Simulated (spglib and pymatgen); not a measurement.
Space group Pnma (No. 62); a = 13.154 Å, b = 4.412 Å, c = 13.648 Å, α = β = γ = 90.00°

| atom | site | symmetry | x | y | z |
|---|---|---|---|---|---|
| Rb | 4c | .m. | 0.0132 | 0.2500 | 0.8249 |
| Rb | 4c | .m. | 0.1744 | 0.2500 | 0.4758 |
| Cu | 4c | .m. | 0.2566 | 0.2500 | 0.1906 |
| Br | 4c | .m. | 0.2265 | 0.7500 | 0.2793 |
| Br | 4c | .m. | 0.4352 | 0.2500 | 0.1384 |
| Br | 4c | .m. | 0.1381 | 0.2500 | 0.0515 |

**Question.** Expand the sites to the full conventional cell.

**Answer.** 24 atoms, in fractional coordinates:

| atom | x | y | z |
|---|---|---|---|
| Rb | 0.0132 | 0.2500 | 0.8249 |
| Rb | 0.4868 | 0.7500 | 0.3249 |
| Rb | 0.5132 | 0.2500 | 0.6751 |
| Rb | 0.9868 | 0.7500 | 0.1751 |
| Rb | 0.1744 | 0.2500 | 0.4758 |
| Rb | 0.3256 | 0.7500 | 0.9758 |
| Rb | 0.6744 | 0.2500 | 0.0242 |
| Rb | 0.8256 | 0.7500 | 0.5242 |
| Cu | 0.2434 | 0.7500 | 0.6906 |
| Cu | 0.2566 | 0.2500 | 0.1906 |
| Cu | 0.7434 | 0.7500 | 0.8094 |
| Cu | 0.7566 | 0.2500 | 0.3094 |
| Br | 0.2265 | 0.7500 | 0.2793 |
| Br | 0.2735 | 0.2500 | 0.7793 |
| Br | 0.7265 | 0.7500 | 0.2207 |
| Br | 0.7735 | 0.2500 | 0.7207 |
| Br | 0.0648 | 0.7500 | 0.6384 |
| Br | 0.4352 | 0.2500 | 0.1384 |
| Br | 0.5648 | 0.7500 | 0.8616 |
| Br | 0.9352 | 0.2500 | 0.3616 |
| Br | 0.1381 | 0.2500 | 0.0515 |
| Br | 0.3619 | 0.7500 | 0.5515 |
| Br | 0.6381 | 0.2500 | 0.4485 |
| Br | 0.8619 | 0.7500 | 0.9485 |

The structure is the DFT-relaxed one (GGA, GGA+U or r2SCAN) of Materials Project entry mp-569531. (spglib and pymatgen; tolerance 0.01 Å.)
